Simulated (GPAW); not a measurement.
# Fe1 on Au4 001: moments or none

Wanted: the moments of Fe1 on Au4 001 and the energy gained by spin polarisation.

Calculated with GPAW 26.7.0; PBE; plane waves with GPAW's PAW setups, scalar-relativistic.

### 1. The structure

The cell holds 5 atoms: 4 Au and 1 Fe. Its edges and angles: a = 2.884 Å, b = 2.884 Å, c = 19.848 Å, α = 90.0°, β = 90.0°, γ = 90.0°. ideal sites on the substrate's mesh, layer spacings from atomic volumes, unrelaxed, 12 A of vacuum. Vacuum lies along c.

### 2. Order 1, typed as ferro +

The parallel start comes first: it fits the smallest cell, keeps the most symmetry and shows whether parallel moments form.

order1.py reads:

```python
import json
import numpy as np
from ase import Atoms
from ase.parallel import paropen, parprint
from gpaw import GPAW

atoms = Atoms(['Au', 'Au', 'Au', 'Au', 'Fe'],
    cell=[[2.883581, 0.0, 0.0],
         [0.0, 2.883581, 0.0],
         [0.0, 0.0, 19.848427]],
    scaled_positions=[[0.0, 0.0, 0.302291],
         [0.5, 0.5, 0.405054],
         [0.0, 0.0, 0.507816],
         [0.5, 0.5, 0.610579],
         [0.0, 0.0, 0.697709]],
    pbc=True,
    magmoms=[0.0, 0.0, 0.0, 0.0, 2.6])
atoms.calc = GPAW(mode={'name': 'pw', 'ecut': 450},
    xc='PBE',
    kpts={'size': (18, 18, 1), 'gamma': True},
    occupations={'name': 'fermi-dirac', 'width': 0.05},
    convergence={'density': 1e-05, 'energy': 1e-05},
    maxiter=200,
    mixer={'name': 'pulay', 'beta': 0.03, 'nmaxold': 8, 'weight': 100},
    symmetry={'tolerance': 1e-4},
    txt='order1.txt')
e = atoms.get_potential_energy(force_consistent=True)
res = {'free_energy': e, 'energy_sigma0': atoms.get_potential_energy(), 'fermi_energy': atoms.calc.get_fermi_level()}
res['moments'] = atoms.get_magnetic_moments().tolist()
res['total'] = atoms.get_magnetic_moment()
parprint('site moments (muB):', np.round(res['moments'], 3))
parprint(f"total moment: {res['total']:.3f} muB")
parprint(f'free energy: {e:.6f} eV')
atoms.calc.write('order1.gpw')
with paropen('results.json', 'w') as f:
    json.dump(res, f)
```

On the command line:

```
> OMP_NUM_THREADS=1 mpirun -n 4 gpaw python order1.py > order1.log
```

Numbers of over 12 decimals in the logs are rounded to 6 here.

What it wrote:

```text
site moments (muB): [-0.003 -0.003 -0.015  0.045  2.96 ]
total moment: 3.060 muB
free energy: -19.452286 eV

--- order1.txt ---
Input parameters:
  mode=PW(ecut=450),
  convergence={'density': 1e-05, 'energy': 1e-05},
  kpts=MonkhorstPack(size=(18, 18, 1), gamma=True),
  maxiter=200,
  mixer=Pulay(name='pulay', nmaxold=8, beta=0.03, weight=100, sigma=0.015, g_ss=None),
  occupations=Occupations(name='fermi-dirac', width=0.05),
  symmetry=Symmetry(tolerance=0.0001),
  xc=XC(name='PBE')

Diagonalizing LCAO Hamiltonian
Converting LCAO to pw mode
   .------.
  /|      |
 * |      |
 | |      |
 | |      |
 | |      |
 | |      |
 | |      |
 | |      |
 Fe|      |
 | | Au   |
 | |      |
 | |      |
 | |      |
 Au|      |
 | | Au   |
 | |      |
 | |      |
 | |      |
 Au|      |
 | |      |
 | |      |
 | |      |
 | |      |
 | .------.
 |/      /
 *------*

Atoms  # Å, Bohr magnetons
|   | symbol |        x |        y |         z |    initial magnetic moments |
|---|--------|----------|----------|-----------|-----------------------------|
| 0 |     Au | 0.000000 | 0.000000 |  6.000001 | ( 0.0000,  0.0000,  0.0000) |
| 1 |     Au | 1.441790 | 1.441790 |  8.039685 | ( 0.0000,  0.0000,  0.0000) |
| 2 |     Au | 0.000000 | 0.000000 | 10.079349 | ( 0.0000,  0.0000,  0.0000) |
| 3 |     Au | 1.441790 | 1.441790 | 12.119033 | ( 0.0000,  0.0000,  0.0000) |
| 4 |     Fe | 0.000000 | 0.000000 | 13.848426 | ( 0.0000,  0.0000,  2.6000) |

Unit cell  # Å
| periodic |        x |        y |         z |   lengths |    angles |
|----------|----------|----------|-----------|-----------|-----------|
|      yes | 2.883581 | 0.000000 |  0.000000 |  2.883581 | 90.000000 |
|      yes | 0.000000 | 2.883581 |  0.000000 |  2.883581 | 90.000000 |
|      yes | 0.000000 | 0.000000 | 19.848427 | 19.848427 | 90.000000 |

Number of symmetries: 8

BZ-sampling:
  Number of BZ points: 324
  Number of IBZ points: 55

  Monkhorst-Pack size: [18, 18, 1]
  Monkhorst-Pack shift: [0.027778, 0.027778, 0.0]

K-points  # in reciprocal-cell coordinates
|     |                                coordinates |     weight |
|-----|--------------------------------------------|------------|
|   0 | ( -0.00000000,  -0.00000000,   0.00000000) | 0.00308642 |
|   1 | (  0.05555556,  -0.00000000,   0.00000000) | 0.01234568 |
|   2 | (  0.05555556,   0.05555556,   0.00000000) | 0.01234568 |
|   3 | (  0.11111111,  -0.00000000,   0.00000000) | 0.01234568 |
|   4 | (  0.11111111,   0.05555556,   0.00000000) | 0.02469136 |
|   5 | (  0.11111111,   0.11111111,   0.00000000) | 0.01234568 |
|   6 | (  0.16666667,  -0.00000000,   0.00000000) | 0.01234568 |
|   7 | (  0.16666667,   0.05555556,   0.00000000) | 0.02469136 |
|   8 | (  0.16666667,   0.11111111,   0.00000000) | 0.02469136 |
|   9 | (  0.16666667,   0.16666667,   0.00000000) | 0.01234568 |
| ... |                                            |            |
|  54 | (  0.50000000,   0.50000000,   0.00000000) | 0.00308642 |

Plane wave coefficients: 3616
Cutoff: 450.000000 eV

Spin-components: 2 (collinear spins)
Bands:           37
Projectors:      30
Spin-degeneracy: 1
Datatype:        complex128

Parallelization:
  kpt:    4
  domain: 1
  band:   1

Density:
  Valence electrons: 52.0
  Components: 2
  Grid points: [15 15 98]
  Charge: 0.0  # |e|

Potential:
  Grid points: [15 15 98]

species:
  Au:
    name:    Gold
    Z:       79.0
    valence: 11
    core:    68
    charge:  0.0  # [|e|]
    compensation charges:
      type: gauss
      rc: 0.42  # [Å]
      lmax: 2
    cutoffs:
      filter: 2.33  # [Å]
      core: 2.81  # [Å]
    projectors
    | kind |    occ | energy [eV] | rcut [Å] |
    |------|--------|-------------|----------|
    |   6s |  1.000 |      -5.728 |    1.323 |
    |   6p |  0.000 |      -0.775 |    1.323 |
    |   5d | 10.000 |      -6.891 |    1.323 |
    |    s |        |      21.484 |    1.323 |
    |    p |        |      26.436 |    1.323 |
    |    d |        |      20.321 |    1.323 |

    Using partial waves for Au as LCAO basis

  Fe:
    name:    Iron
    Z:       26.0
    valence: 8
    core:    18
    charge:  0.0  # [|e|]
    compensation charges:
      type: gauss
      rc: 0.33  # [Å]
      lmax: 2
    cutoffs:
      filter: 2.06  # [Å]
      core: 2.67  # [Å]
    projectors
    | kind |    occ | energy [eV] | rcut [Å] |
    |------|--------|-------------|----------|
    |   4s |  2.000 |      -5.291 |    1.164 |
    |   4p |  0.000 |      -1.326 |    1.058 |
    |   3d |  6.000 |      -7.505 |    1.058 |
    |    s |        |      21.920 |    1.164 |
    |    p |        |      25.885 |    1.058 |
    |    d |        |      19.706 |    1.058 |

    Using partial waves for Fe as LCAO basis

Reference energy: -2101012.539037  # eV

eigensolver:
  PPCG
  Converge bands: occupied
  niter=2

density mixing:
  Pulay-Mixer
  Linear mixing parameters: 0.03
  Old densities: 8
  Fourier metric: weight=100, sigma=0.015

occupation numbers:
  Fermi-Dirac:
    width: 0.0500  # eV

poisson solver:
  ecut: 3600.000000  # eV

xc functional:
  name: PBE with 2 nearest neighbor stencil

convergence criteria:
- Maximum integral of absolute [dens]ity change: 1e-05 electrons / valence electron
- Maximum [total energy] change in last 3 cyles: 1e-05 eV / valence electron
- Maximum integral of absolute [eigenst]ate change: 4e-08 eV^2 / valence electron
maximum number of iterations: 200

SCF iterations
|iter     |      energy | eigst |  dens |  magmom |
|---------|-------------|-------|-------|---------|
|iter:   1|       0s |  -27.587840 | -0.09 |       |  +2.6014|
|iter:   2|       4s |  -24.123713 | -0.93 | -0.65 |  +2.5283|
|iter:   3|       7s |  -20.661978 | -1.67 | -0.82 |  +2.5639|
|iter:   4|      11s |  -20.148933 | -1.95 | -1.04 |  +2.5918|
|iter:   5|      14s |  -19.840153 | -2.52 | -1.12 |  +2.6112|
|iter:   6|      18s |  -19.475402 | -1.82 | -1.20 |  +2.6944|
|iter:   7|      21s |  -19.485259 | -2.49 | -1.38 |  +2.7428|
|iter:   8|      25s |  -19.423799 | -2.20 | -1.52 |  +2.8255|
|iter:   9|      28s |  -19.393441 | -3.06 | -1.68 |  +2.8257|
|iter:  10|      31s |  -19.401843 | -3.40 | -1.77 |  +2.8622|
[... 24 iterations left out ...]
|iter:  35|     104s |  -19.438037c| -7.93c| -4.22 |  +3.0619|
|iter:  36|     106s |  -19.438038c| -7.70c| -4.26 |  +3.0616|
|iter:  37|     107s |  -19.438039c| -7.83c| -4.32 |  +3.0613|
|iter:  38|     109s |  -19.438041c| -7.46c| -4.38 |  +3.0607|
|iter:  39|     111s |  -19.438042c| -8.02c| -4.56 |  +3.0605|
|iter:  40|     112s |  -19.438042c| -8.52c| -4.63 |  +3.0606|
|iter:  41|     114s |  -19.438043c| -7.61c| -4.63 |  +3.0602|
|iter:  42|     116s |  -19.438043c| -8.00c| -4.82 |  +3.0601|
|iter:  43|     118s |  -19.438044c| -8.24c| -4.86 |  +3.0599|
|iter:  44|     119s |  -19.438044c| -8.50c| -5.04c|  +3.0598|

Converged in 44 steps
Energy contributions relative to reference atoms: (reference = -2101012.539037)

Energy contributions:
  Kinetic:         -13.651175
  Coulomb:          10.102893
  Zero:              0.643068
  External:          0.000000
  Xc:              -16.518588
  Entropy:          -0.028483
  Spinorbit:         0.000000
  ----------------------------
  Free energy:     -19.452286
  Extrapolated:    -19.438044

dipole moment: (-26.655096, -26.655096, 0.081411)  # |e|*Ang

Total magnetic moment: (0.000000, 0.000000, 3.059815)

Local magnetic moments
|        x |        y |         z |
|----------|----------|-----------|
| 0.000000 | 0.000000 | -0.002978 |  # Au   0
| 0.000000 | 0.000000 | -0.003313 |  # Au   1
| 0.000000 | 0.000000 | -0.014689 |  # Au   2
| 0.000000 | 0.000000 |  0.045271 |  # Au   3
| 0.000000 | 0.000000 |  2.959906 |  # Fe   4

Fermi level: 2.567
Eigenvalues  # (at kpt = [-0.000, -0.000, 0.000])
| band index |      eig [eV] | occ [0-1] |      eig [eV] | occ [0-1] |
|------------|---------------|-----------|---------------|-----------|
|          0 |        -6.984 |     1.000 |        -6.981 |     1.000 |
|        ... |               |           |               |           |
|         19 |        -0.325 |     1.000 |         0.187 |     1.000 |
|         20 |        -0.215 |     1.000 |         0.191 |     1.000 |
|         21 |         0.172 |     1.000 |         0.651 |     1.000 |
|         22 |         0.275 |     1.000 |         0.651 |     1.000 |
|         23 |         0.479 |     1.000 |         0.655 |     1.000 |
|         24 |         0.479 |     1.000 |         1.752 |     1.000 |
|         25 |         0.654 |     1.000 |         2.671 |     0.112 |
|         26 |         0.813 |     1.000 |         2.851 |     0.003 |
|         27 |         0.813 |     1.000 |         3.310 |     0.000 |
|         28 |         0.813 |     1.000 |         3.310 |     0.000 |
|         29 |         2.572 |     0.477 |         4.063 |     0.000 |
|         30 |         3.925 |     0.000 |         4.129 |     0.000 |
|         31 |         6.802 |     0.000 |         6.815 |     0.000 |
|         32 |         7.787 |     0.000 |         7.809 |     0.000 |
|         33 |         9.073 |     0.000 |         9.166 |     0.000 |
|         34 |        11.702 |     0.000 |        11.736 |     0.000 |
|        ... |               |           |               |           |
|         36 |        13.235 |     0.000 |        13.348 |     0.000 |

No gap
No difference between direct/indirect transitions
```

Wall time 2.1 min (4 MPI ranks of AMD EPYC 7B13 (Zen 3), shared host); peak memory 1.1 GiB; 8.5 min of CPU time.

Spin moment in the augmentation sphere by atom:

```tsv
atom	spin moment in the augmentation sphere (μB)
Au1	0.00
Au2	0.00
Au3	-0.01
Au4	0.05
Fe5	2.96
```

Numbers from this step:

```
magnetization : 3.060 μB
final state   : ferromagnetic
```

After 44 cycles the largest moment stands at 2.96 μB.

### 3. Order 2, typed as no spin polarisation

This run holds no moments, which gives a state to set the others against.

nospin.py is the script of step 2 with these lines changed:

```diff
@@ -15,4 +15,3 @@
          [0.0, 0.0, 0.697709]],
-    pbc=True,
-    magmoms=[0.0, 0.0, 0.0, 0.0, 2.6])
+    pbc=True)
 atoms.calc = GPAW(mode={'name': 'pw', 'ecut': 450},
@@ -25,11 +24,7 @@
     symmetry={'tolerance': 1e-4},
-    txt='order1.txt')
+    txt='nospin.txt')
 e = atoms.get_potential_energy(force_consistent=True)
 res = {'free_energy': e, 'energy_sigma0': atoms.get_potential_energy(), 'fermi_energy': atoms.calc.get_fermi_level()}
-res['moments'] = atoms.get_magnetic_moments().tolist()
-res['total'] = atoms.get_magnetic_moment()
-parprint('site moments (muB):', np.round(res['moments'], 3))
-parprint(f"total moment: {res['total']:.3f} muB")
 parprint(f'free energy: {e:.6f} eV')
-atoms.calc.write('order1.gpw')
+atoms.calc.write('nospin.gpw')
 with paropen('results.json', 'w') as f:
```

On the command line:

```
> OMP_NUM_THREADS=1 mpirun -n 4 gpaw python nospin.py > nospin.log
```

What it wrote:

```text
free energy: -18.185239 eV

--- nospin.txt ---
Input parameters:
  mode=PW(ecut=450),
  convergence={'density': 1e-05, 'energy': 1e-05},
  kpts=MonkhorstPack(size=(18, 18, 1), gamma=True),
  maxiter=200,
  mixer=Pulay(name='pulay', nmaxold=8, beta=0.03, weight=100, sigma=0.015, g_ss=None),
  occupations=Occupations(name='fermi-dirac', width=0.05),
  symmetry=Symmetry(tolerance=0.0001),
  xc=XC(name='PBE')

Diagonalizing LCAO Hamiltonian
Converting LCAO to pw mode
   .------.
  /|      |
 * |      |
 | |      |
 | |      |
 | |      |
 | |      |
 | |      |
 | |      |
 Fe|      |
 | | Au   |
 | |      |
 | |      |
 | |      |
 Au|      |
 | | Au   |
 | |      |
 | |      |
 | |      |
 Au|      |
 | |      |
 | |      |
 | |      |
 | |      |
 | .------.
 |/      /
 *------*

Atoms  # Å, Bohr magnetons
|   | symbol |        x |        y |         z |    initial magnetic moments |
|---|--------|----------|----------|-----------|-----------------------------|
| 0 |     Au | 0.000000 | 0.000000 |  6.000001 | ( 0.0000,  0.0000,  0.0000) |
| 1 |     Au | 1.441790 | 1.441790 |  8.039685 | ( 0.0000,  0.0000,  0.0000) |
| 2 |     Au | 0.000000 | 0.000000 | 10.079349 | ( 0.0000,  0.0000,  0.0000) |
| 3 |     Au | 1.441790 | 1.441790 | 12.119033 | ( 0.0000,  0.0000,  0.0000) |
| 4 |     Fe | 0.000000 | 0.000000 | 13.848426 | ( 0.0000,  0.0000,  0.0000) |

Unit cell  # Å
| periodic |        x |        y |         z |   lengths |    angles |
|----------|----------|----------|-----------|-----------|-----------|
|      yes | 2.883581 | 0.000000 |  0.000000 |  2.883581 | 90.000000 |
|      yes | 0.000000 | 2.883581 |  0.000000 |  2.883581 | 90.000000 |
|      yes | 0.000000 | 0.000000 | 19.848427 | 19.848427 | 90.000000 |

Number of symmetries: 8

BZ-sampling:
  Number of BZ points: 324
  Number of IBZ points: 55

  Monkhorst-Pack size: [18, 18, 1]
  Monkhorst-Pack shift: [0.027778, 0.027778, 0.0]

Plane wave coefficients: 3616
Cutoff: 450.000000 eV

Spin-components: 1 (collinear spins)
Bands:           36
Projectors:      30
Spin-degeneracy: 2
Datatype:        complex128

Parallelization:
  kpt:    4
  domain: 1
  band:   1

Density:
  Valence electrons: 52.0
  Components: 1
  Grid points: [15 15 98]
  Charge: 0.0  # |e|

Potential:
  Grid points: [15 15 98]

[... setups left out ...]
Reference energy: -2101012.539037  # eV

eigensolver:
  PPCG
  Converge bands: occupied
  niter=2

density mixing:
  Pulay-Mixer
  Linear mixing parameters: 0.03
  Old densities: 8
  Fourier metric: weight=100, sigma=0.015

occupation numbers:
  Fermi-Dirac:
    width: 0.0500  # eV

poisson solver:
  ecut: 3600.000000  # eV

xc functional:
  name: PBE with 2 nearest neighbor stencil

convergence criteria:
- Maximum integral of absolute [dens]ity change: 1e-05 electrons / valence electron
- Maximum [total energy] change in last 3 cyles: 1e-05 eV / valence electron
- Maximum integral of absolute [eigenst]ate change: 4e-08 eV^2 / valence electron
maximum number of iterations: 200

SCF iterations
|iter     |      energy | eigst |  dens |
|---------|-------------|-------|-------|
|iter:   1|       0s |  -29.125361 | -0.07 |       |
|iter:   2|       1s |  -22.852877 | -0.89 | -0.75 |
|iter:   3|       3s |  -19.805817 | -1.60 | -0.92 |
|iter:   4|       5s |  -19.138582 | -2.08 | -1.04 |
|iter:   5|       6s |  -18.793929 | -2.22 | -1.18 |
|iter:   6|       8s |  -18.603263 | -1.28 | -1.26 |
|iter:   7|      10s |  -18.351325 | -2.40 | -1.45 |
|iter:   8|      11s |  -18.172727 | -2.15 | -1.57 |
|iter:   9|      13s |  -18.178192 | -2.74 | -1.87 |
|iter:  10|      15s |  -18.163407 | -3.60 | -1.97 |
[... 11 iterations left out ...]
|iter:  22|      34s |  -18.145211c| -7.33 | -4.11 |
|iter:  23|      36s |  -18.145211c| -7.88c| -4.17 |
|iter:  24|      38s |  -18.145210c| -7.79c| -4.23 |
|iter:  25|      39s |  -18.145210c| -7.74c| -4.39 |
|iter:  26|      40s |  -18.145210c| -8.26c| -4.65 |
|iter:  27|      41s |  -18.145210c| -7.83c| -4.72 |
|iter:  28|      42s |  -18.145210c| -8.31c| -4.84 |
|iter:  29|      43s |  -18.145210c| -8.59c| -4.90 |
|iter:  30|      43s |  -18.145210c| -7.92c| -4.94 |
|iter:  31|      44s |  -18.145210c| -7.97c| -5.07c|

Converged in 31 steps
Energy contributions relative to reference atoms: (reference = -2101012.539037)

Energy contributions:
  Kinetic:         -23.618667
  Coulomb:          18.570018
  Zero:              0.658564
  External:          0.000000
  Xc:              -13.715096
  Entropy:          -0.080058
  Spinorbit:         0.000000
  ----------------------------
  Free energy:     -18.185239
  Extrapolated:    -18.145210

dipole moment: (-26.645856, -26.645856, 0.035605)  # |e|*Ang

Fermi level: 2.322
Eigenvalues  # (at kpt = [-0.000, -0.000, 0.000])
| band index |      eig [eV] | occ [0-2] |
|------------|---------------|-----------|
|          0 |        -7.110 |     2.000 |
|        ... |               |           |
|         18 |        -0.479 |     2.000 |
|         19 |        -0.006 |     2.000 |
|         20 |         0.052 |     2.000 |
|         21 |         0.454 |     2.000 |
|         22 |         0.454 |     2.000 |
|         23 |         0.454 |     2.000 |
|         24 |         0.937 |     2.000 |
|         25 |         1.919 |     1.999 |
|         26 |         2.407 |     0.305 |
|         27 |         2.407 |     0.305 |
|         28 |         2.575 |     0.013 |
|         29 |         2.612 |     0.006 |
|         30 |         4.055 |     0.000 |
|         31 |         6.887 |     0.000 |
|         32 |         7.837 |     0.000 |
|         33 |         9.147 |     0.000 |
|        ... |               |           |
|         35 |        11.964 |     0.000 |

No gap
No difference between direct/indirect transitions
```

Wall time 51 s (4 MPI ranks); peak memory 0.9 GiB.

Read from the output:

* final state: non-magnetic (no spin polarisation)

It lies 1267 meV a seeded atom over the first start.

### 4. Ranking

These are free energies at a smearing of 0.05 eV, so its entropy term is in the differences. They are divided by the number of seeded atoms, so that cells of unlike size compare.

Orders:

```tsv
start	final state	typed order kept	energy over the lowest (meV a seeded atom)	largest site moment (μB)	net moment (μB a primitive cell)	mesh matched	CPU time (s)
ferro +	ferromagnetic	yes	0	2.96	3.06	yes	512.9
no spin polarisation	non-magnetic	-	1267	0	0	yes	201.8
```

### 5. What came out

- lower run: with moments
- largest site moment: 2.96 μB
- energy gained by spin polarisation: 1267 meV a seeded atom

The crystal holds moments, up to 2.96 μB, and gains 1267 meV a seeded atom by them. No antiferromagnetic order was tried, so the session says nothing on how the moments order.

[Logs and program files are shortened in this print: banners, set-up blocks, solver, clock and traceback lines can be left out without a mark of their own.]

[Logs are printed without paths, hosts, clocks, repeated set-up lines and the standing remarks that a program may print on its own settings, such as how far it seeks lower states.]

[Hosts, paths, dates, database ids (printed as entryN), source tags and the programs' standing remarks are cut or masked in the printed files.]

[Where a cell is said to come from a database of computed structures, the database is the Materials Project.]
